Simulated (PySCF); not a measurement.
Gas-phase reaction: trisilylamine + Si2H6 → H3SiNH2 + i-Si4H10

Energies from PySCF, thermal terms from the rigid-rotor harmonic-oscillator model, ideal gas at 1 bar. † marks an energy on the PBE0/def2-TZVP geometry and frequencies; other levels use their own. CCSD(T) freezes the core. 6-31G* has spherical d functions here. All species are closed-shell singlets. B3LYP is the form with VWN-RPA correlation. H3SiNH2: computed as isolated molecules; such fragments, hydroxides, amides, oligomers or adducts are transient or little studied in the gas. CCSD(T) isn't extrapolated to the basis-set limit. The harmonic model lacks anharmonicity and excited electronic states, which grow with temperature; levels with a mode under 35 cm⁻¹ are left out. Internal rotation in trisilylamine, Si2H6, H3SiNH2, i-Si4H10 is treated as a harmonic vibration of one conformer, which makes the entropy rough.

ΔH° and ΔS° at 298 K: B3LYP/6-31G* 89 kJ, 30 J/K; BLYP/def2-TZVP† 90 kJ, 33 J/K; CCSD(T)/def2-SVP† 98 kJ, 33 J/K; HF/6-31G* 121 kJ, 40 J/K; PBE/def2-SVP 56 kJ, 21 J/K; PBE/def2-TZVP† 64 kJ, 33 J/K.

Task: With the heat capacities included, give log10 K (1 bar) at 600, 1000, 1200, 1800, 2500 K from B3LYP/6-31G*, BLYP/def2-TZVP†, CCSD(T)/def2-SVP†, HF/6-31G*, PBE/def2-SVP, PBE/def2-TZVP†.

Result: 
| T (K) | B3LYP/6-31G* | BLYP/def2-TZVP† | CCSD(T)/def2-SVP† | HF/6-31G* | PBE/def2-SVP | PBE/def2-TZVP† |
|---|---|---|---|---|---|---|
| 600 | -6.0 | -6.0 | -6.7 | -8.3 | -3.7 | -3.7 |
| 1000 | -2.8 | -2.8 | -3.2 | -4.0 | -1.7 | -1.4 |
| 1200 | -2.1 | -2.0 | -2.3 | -2.9 | -1.2 | -0.8 |
| 1800 | -0.8 | -0.7 | -0.9 | -1.1 | -0.4 | 0.1 |
| 2500 | -0.1 | 0.1 | -0.1 | -0.1 | 0.1 | 0.6 |
